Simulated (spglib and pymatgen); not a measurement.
## Hf(VGa2)2: a form to analyse

Space group I4/mmm (No. 139); a = b = 6.4009 Å, c = 5.1509 Å, α = β = γ = 90.00°

| atom | site | symmetry | x | y | z |
|---|---|---|---|---|---|
| Hf | 2a | 4/mmm | 0.0000 | 0.0000 | 0.0000 |
| V | 4d | -4m2 | 0.0000 | 0.5000 | 0.2500 |
| Ga | 8h | m.2m | 0.3029 | 0.3029 | 0.0000 |

Task: Which reflections appear in the electron diffraction pattern down [111]?

Result: one of each Friedel pair, out to 0.68 1/Å (kinematic intensities, thin crystal, no double diffraction; above 0.5 % of the strongest):

| hkl | g (1/Å) | d (Å) | I (%) |
|---|---|---|---|
| 1 0 -1 | 0.249 | 4.013 | 1.5 |
| 0 1 -1 | 0.249 | 4.013 | 1.5 |
| 2 -1 -1 | 0.400 | 2.502 | 25 |
| 1 -2 1 | 0.400 | 2.502 | 25 |
| 2 -2 0 | 0.442 | 2.263 | 100 |
| 1 1 -2 | 0.447 | 2.238 | 44 |
| 2 0 -2 | 0.498 | 2.006 | 21 |
| 0 2 -2 | 0.498 | 2.006 | 21 |
| 3 -2 -1 | 0.596 | 1.678 | 0.8 |
| 2 -3 1 | 0.596 | 1.678 | 0.8 |
| 3 -1 -2 | 0.628 | 1.591 | 9.5 |
| 1 -3 2 | 0.628 | 1.591 | 9.5 |
| 3 -3 0 | 0.663 | 1.509 | 9.8 |
| 2 1 -3 | 0.679 | 1.472 | 9.8 |
| 1 2 -3 | 0.679 | 1.472 | 9.8 |

Coordinates from mp-1025167 of the Materials Project (computed, not measured). Worked out with spglib and pymatgen to 0.01 Å.
